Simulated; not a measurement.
Input (CCSD(T)/aug-cc-pVDZ):

Input for the program:
```yaml
crystal:
  periodic: [false, false, false]
  atoms:
    - {symbol: B, position_ang: [-0.28913507, 0.24781066, 0.36912709]}
    - {symbol: F, position_ang: [-0.92344750, -0.54986262, -0.47887788]}
    - {symbol: O, position_ang: [1.02991167, 0.46492650, 0.35076032]}
    - {symbol: H, position_ang: [1.51740945, -0.00970168, -0.34181709]}
basis:
  gaussian:
    orbitals: aug-cc-pVDZ
magnetization: {spin_polarized: true, initial_magnetization: 1}
correlation: {method: ccsd_t, electrons: outside_noble_gas}
output: {forces: true}
```

End of the output:

```
cycle   7  -12.84166613 eV  change   -1.1e-4 eV  update   2.4e-4
cycle   8  -12.84162873 eV  change    3.7e-5 eV  update   8.1e-5
cycle   9  -12.84165130 eV  change   -2.3e-5 eV  update   3.2e-5
cycle  10  -12.84165126 eV  change    3.9e-8 eV  update   1.0e-5
cycle  11  -12.84165134 eV  change   -8.0e-8 eV  update   4.1e-6
cycle  12  -12.84165385 eV  change   -2.5e-6 eV  update   1.7e-6
perturbative correction -0.34455666 eV, -0.0126622237 hartree
the calculation of the forces begins
0.31 GiB of device memory are held for the factors and their scratch space
Total energy: -5445.69749789 eV, -200.1256918210 hartree
Atom 0 at    -0.289135     0.247811     0.369127 Å, force    -0.291608     0.643360     0.858542 eV/Å
Atom 1 at    -0.923447    -0.549863    -0.478878 Å, force    -0.663027    -0.844137    -0.899190 eV/Å
Atom 2 at     1.029912     0.464927     0.350760 Å, force     1.007555     0.280818     0.128072 eV/Å
Atom 3 at     1.517409    -0.009702    -0.341817 Å, force    -0.052920    -0.080041    -0.087423 eV/Å
Dipole moment:     0.251687    -0.107156    -0.187146 e Å
```

It need not be the lowest isomer of its formula.
